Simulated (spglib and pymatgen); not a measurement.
# TiNbTlO5 structure problem

```cif
data_Nb4O20Ti4Tl4
_chemical_formula_sum 'Ti4 Nb4 Tl4 O20'
_space_group_name_H-M_alt 'Pnma'
_space_group_IT_number 62
_space_group_name_Hall '-P 2ac 2n'
_cell_length_a 6.52783
_cell_length_b 3.83979
_cell_length_c 19.19722
_cell_angle_alpha 90.000
_cell_angle_beta 90.000
_cell_angle_gamma 90.000
loop_
_space_group_symop_operation_xyz
  'x, y, z'
  '-x, -y, -z'
  '-x+1/2, -y, z+1/2'
  'x+1/2, y, -z+1/2'
  'x+1/2, -y+1/2, -z+1/2'
  '-x+1/2, y+1/2, z+1/2'
  '-x, y+1/2, -z'
  'x, -y+1/2, z'
loop_
_atom_site_label
_atom_site_type_symbol
_atom_site_symmetry_multiplicity
_atom_site_Wyckoff_symbol
_atom_site_fract_x
_atom_site_fract_y
_atom_site_fract_z
_atom_site_occupancy
Ti1 Ti 4 c 0.31710 0.25000 0.03310 1
Nb1 Nb 4 c 0.27190 0.25000 0.39270 1
Tl1 Tl 4 c 0.22930 0.75000 0.19580 1
O1 O 4 c 0.24060 0.25000 0.92240 1
O2 O 4 c 0.46410 0.25000 0.11680 1
O3 O 4 c 0.06450 0.25000 0.07060 1
O4 O 4 c 0.14460 0.25000 0.50980 1
O5 O 4 c 0.33190 0.25000 0.30060 1
```

Question: Compute the powder pattern for neutron radiation (λ = 1.5401 Å).

Answer: Simulated powder pattern, neutron, λ = 1.5401 Å (kinematic, ideal powder, no thermal factors, coherent scattering alone; the 30 strongest lines at most, above 1 %, up to 2θ = 90°):

```
2θ (°)  I/Imax (%)                hkl
------  ----------  -----------------
16.40           26              (102)
22.97           34              (104)
27.29           21              (200)
27.31           38              (111)
30.37           22              (113)
35.46           26              (107)
35.78          100              (115)
36.39           22              (211)
37.31           61              (212)
39.11           28              (116)
40.37           38              (017)
42.55           20              (302)
45.73           45              (304)
47.29          100     (020)+(0 0 10)
50.20           23              (313)
50.87           27              (119)
55.47           33     (2 0 10)+(220)
60.48           21              (127)
65.49           20              (322)
66.50           19              (323)
67.90           48              (324)
69.12           37           (0 2 10)
69.64           50           (1 1 13)
74.44           21              (418)
75.81           28           (2 2 10)
77.26           19              (511)
77.67           26              (419)
78.13           33  (3 0 13)+(3 1 12)
80.34           28              (135)
82.81           28           (3 1 13)
```

Coordinates from mp-1216909 of the Materials Project (computed, not measured). Worked out with spglib and pymatgen to 0.01 Å.
